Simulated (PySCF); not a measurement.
Gas-phase reaction: 2 H3SiGeH3 = Ge2H6 + Si2H6

Energies from PySCF, thermal terms from the rigid-rotor harmonic-oscillator model, ideal gas at 1 bar. † marks an energy on the PBE0/def2-TZVP geometry and frequencies. CCSD(T) freezes the core. All species are closed-shell singlets. Ge: all electrons, no relativistic terms. CCSD(T) isn't extrapolated to the basis-set limit; its ΔH°(298 K) is -0.6 kJ in def2-SVP and -0.1 kJ in def2-TZVPP. The harmonic model lacks anharmonicity and excited electronic states, which grow with temperature; levels with a mode under 35 cm⁻¹ are left out. Internal rotation in H3SiGeH3, Ge2H6, Si2H6 is treated as a harmonic vibration of one conformer, which makes the entropy rough.

ΔH° and ΔS° at 298 K: CCSD(T)/def2-SVP† -1 kJ, -12 J/K; CCSD(T)/def2-TZVPP† 0 kJ, -12 J/K; M06-2X/def2-TZVP† -3 kJ, -12 J/K.

Task: With the heat capacities included, give log10 K (1 bar) at 500, 1000, 1200, 1600, 2000 K from CCSD(T)/def2-SVP†, CCSD(T)/def2-TZVPP†, M06-2X/def2-TZVP†.

Result: 
```csv
T (K),CCSD(T)/def2-SVP†,CCSD(T)/def2-TZVPP†,M06-2X/def2-TZVP†
500,-0.5,-0.6,-0.3
1000,-0.6,-0.6,-0.5
1200,-0.6,-0.6,-0.5
1600,-0.6,-0.6,-0.5
2000,-0.6,-0.6,-0.5
```
